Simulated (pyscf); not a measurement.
H₃C–Al(NH₂)–NH₂ + disilane (H₃Si–SiH₃) -> H₂N–AlH–NH₂ + H₃C–SiH₂–SiH₃, a four-centre exchange (singlet surface; Al–C, H–Si broken, Al–H, C–Si formed). Optimised with ωB97X-D3(BJ)/def2-SVP in PySCF. Energies in kcal/mol from the separated reactants.

Small-basis levels: PySCF, no dispersion term, spherical d functions. AM1 to PM7: differences of heats of formation from MOPAC, which are fitted to 298 K values and so differ in kind from electronic energies by zero-point and thermal terms. Cost: rough CPU time at the saddle relative to B3LYP/6-31G*, from one job on a shared machine.

```json
[
 {"level": "HF/STO-3G", "barrier": "91.6", "reaction energy": "+6.8", "cost": "0.04"},
 {"level": "HF/3-21G", "barrier": "53.4", "reaction energy": "+3.1", "cost": "0.07"},
 {"level": "MP2/6-31G*", "barrier": "36.4", "reaction energy": "-0.4", "cost": "0.1"},
 {"level": "BP86/6-31G*", "barrier": "32.1", "reaction energy": "+0.4", "cost": "2"},
 {"level": "B3LYP/STO-3G", "barrier": "72.7", "reaction energy": "+6.0", "cost": "0.5"},
 {"level": "B3LYP/3-21G", "barrier": "41.5", "reaction energy": "+3.1", "cost": "0.7"},
 {"level": "B3LYP/6-31G*", "barrier": "38.1", "reaction energy": "+0.6", "cost": "1"},
 {"level": "M06-2X/6-31G*", "barrier": "27.6", "reaction energy": "+1.4", "cost": "3"},
 {"level": "PBE/def2-SVP", "barrier": "27.4", "reaction energy": "+0.8", "cost": "2"},
 {"level": "AM1", "barrier": "59.7", "reaction energy": "-6.1", "cost": "–"},
 {"level": "PM3", "barrier": "56.3", "reaction energy": "+10.1", "cost": "–"},
 {"level": "PM7", "barrier": "3.6", "reaction energy": "-11.5", "cost": "–"},
 {"level": "ωB97M-D3(BJ)/def2-TZVP", "barrier": "28.1", "reaction energy": "+0.7", "cost": "–"}
]
```

Against the last row the barrier runs from -24.5 (PM7) to +63.5 kcal/mol (HF/STO-3G). ωB97M-D3(BJ)/def2-TZVP has limits of its own. On the reactant side the descent ends in a complex (not fully relaxed), 5.4 kcal/mol under the separated species and 28.7 kcal/mol under the saddle at ωB97X-D3(BJ)/def2-TZVP. At the saddle there is also a short Al–Si contact that neither side keeps. At ωB97X-D3(BJ)/def2-TZVP the barrier from the zero used here is 23.3 kcal/mol. This is the saddle that the search found; another between the same sides may lie lower.
